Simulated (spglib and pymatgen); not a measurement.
LaGa2Ni in Cmmm

```cif
data_Ga8La4Ni4
_chemical_formula_sum 'La4 Ga8 Ni4'
_space_group_name_H-M_alt 'Cmmm'
_space_group_IT_number 65
_space_group_name_Hall '-C 2 2'
_cell_length_a 4.23498
_cell_length_b 17.52613
_cell_length_c 4.24326
_cell_angle_alpha 90.000
_cell_angle_beta 90.000
_cell_angle_gamma 90.000
loop_
_atom_site_label
_atom_site_type_symbol
_atom_site_symmetry_multiplicity
_atom_site_Wyckoff_symbol
_atom_site_fract_x
_atom_site_fract_y
_atom_site_fract_z
_atom_site_occupancy
La1 La 4 i 0.00000 0.14137 0.00000 1
Ga1 Ga 2 b 0.00000 0.50000 0.00000 1
Ga2 Ga 2 d 0.50000 0.50000 0.50000 1
Ga3 Ga 4 j 0.50000 0.20959 0.50000 1
Ni1 Ni 4 j 0.50000 0.07084 0.50000 1
```

Problem. What layers does a cut along (010) meet, and what is the surface unit cell?

Solution. Surface mesh 4.235 Å × 4.243 Å, angle 90.0°, area 17.97 Å². The stacking repeats (up to a lateral shift) every 8.763 Å. Layers (atoms within 0.1 Å grouped), per mesh:

```
layer  height (Å)  atoms  gap to next (Å)
-----  ----------  -----  ---------------
1            0.00     Ga             1.20
2            1.20     La             1.24
3            2.43     Ni             1.24
4            3.67    Ga2             1.24
5            4.91     Ni             1.24
6            6.15     La             1.20
7            7.35     Ga             1.42
```

Coordinates from mp-1079217 of the Materials Project (computed, not measured). Analysis: spglib and pymatgen, 0.01 Å.
